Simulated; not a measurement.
BaZrS3 structure problem

Space group Pm-3m (No. 221); a = b = c = 4.9768 Å, α = β = γ = 90.00°

```tsv
atom	site	symmetry	x	y	z
Ba	1a	m-3m	0.0000	0.0000	0.0000
Zr	1b	m-3m	0.5000	0.5000	0.5000
S	3c	4/mm.m	0.0000	0.5000	0.5000
```

Task: Compute the powder pattern for neutron radiation (λ = 1.5401 Å).

Result: Simulated powder pattern, neutron, λ = 1.5401 Å (kinematic, ideal powder, no thermal factors, coherent scattering alone; the 30 strongest lines at most, above 1 %, up to 2θ = 90°):

```tsv
2θ (°)	d (Å)	I/Imax (%)	hkl
17.80	4.977	21	(100)
25.28	3.519	75	(110)
31.09	2.873	16	(111)
36.05	2.488	95	(200)
40.48	2.226	17	(210)
44.54	2.032	53	(211)
51.91	1.760	100	(220)
55.31	1.659	13	(221)+(300)
58.59	1.574	34	(310)
61.75	1.501	15	(311)
64.82	1.437	47	(222)
67.82	1.380	7.5	(320)
70.75	1.330	51	(321)
76.47	1.244	29	(400)
79.28	1.207	12	(410)+(322)
82.06	1.173	32	(411)+(330)
84.82	1.142	9.9	(331)
87.57	1.113	100	(420)
```

Cell and atoms are relaxed ones (PBEsol, not spin-polarised, no dispersion term). This is a model phase: the elements were set into a structure type, and it need not exist. By spglib and pymatgen, symprec 0.01 Å.
